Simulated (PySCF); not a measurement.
Heteroatom series: benzo-fused heterole. All species are isolated molecules in the gas phase. Strings in code marks are SMILES.

The T1 excitation (TDA) from two functionals at the same geometries (PBE0-D3(BJ)/def2-SVP), both in PySCF: PBE-D3(BJ)/def2-TZVP and PBE0-D3(BJ)/def2-TZVP. Excitations are Tamm–Dancoff values on a coarser integration grid. The basis has no diffuse functions, so Rydberg states are missing or too high.

```tsv
species	PBE0-D3(BJ)/def2-TZVP (eV)
E = C (`C1=Cc2ccccc2C1`)	3.24
E = [SnH2] (`[CH]1=Cc2cccc[c]2[SnH2]1`)	3.04
E = [AlH] (`[CH]1=Cc2cccc[c]2[AlH]1`)	2.54
E = S(=O)(=O) (`O=S1(=O)C=Cc2ccccc21`)	2.91
```

Q: What does PBE-D3(BJ)/def2-TZVP give for each?

A: 
- E = C (`C1=Cc2ccccc2C1`): 3.25
- E = [SnH2] (`[CH]1=Cc2cccc[c]2[SnH2]1`): 3.03
- E = [AlH] (`[CH]1=Cc2cccc[c]2[AlH]1`): 2.45
- E = S(=O)(=O) (`O=S1(=O)C=Cc2ccccc21`): 2.86
Over these rows, drawn at random from the members with no instability flagged (it was tested for open shells, ions and some series alone), PBE minus PBE0-D3(BJ): mean -0.03 eV, from -0.09 eV to +0.01 eV.
